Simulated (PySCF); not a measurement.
Pentachlorodisilane, HCl5Si2, SMILES Cl[SiH](Cl)[Si](Cl)(Cl)Cl (B3LYP/def2-SVP optimised geometry):

```
8

Cl    -0.769    -1.171    -3.585
Si    -1.465    -2.134    -1.890
Cl    -3.536    -2.136    -1.861
Si    -0.693    -0.973     0.000
Cl    -1.375     0.973     0.000
Cl    -1.362    -1.931     1.706
Cl     1.375    -0.973     0.000
H     -0.987    -3.538    -1.910
```

Method: B3LYP/def2-TZVP in PySCF.

Task: What are the frontier orbital energies and the dipole moment?

Result: HOMO-2 -9.30 eV, HOMO-1 -9.18 eV, HOMO -8.41 eV, LUMO -1.42 eV, LUMO+1 -1.34 eV; dipole moment 0.88 D.

On the same geometry PBE/def2-TZVP (PySCF) gives HOMO-2 -8.18 eV, HOMO-1 -8.05 eV, HOMO -7.38 eV, LUMO -2.12 eV, LUMO+1 -2.06 eV; dipole moment 0.80 D.

Meta-Löwdin charges at B3LYP/def2-TZVP: Cl1 -0.27, Si2 0.63, Cl3 -0.27, Si4 0.76, Cl5 -0.26, Cl6 -0.26, Cl7 -0.26, H8 -0.08.
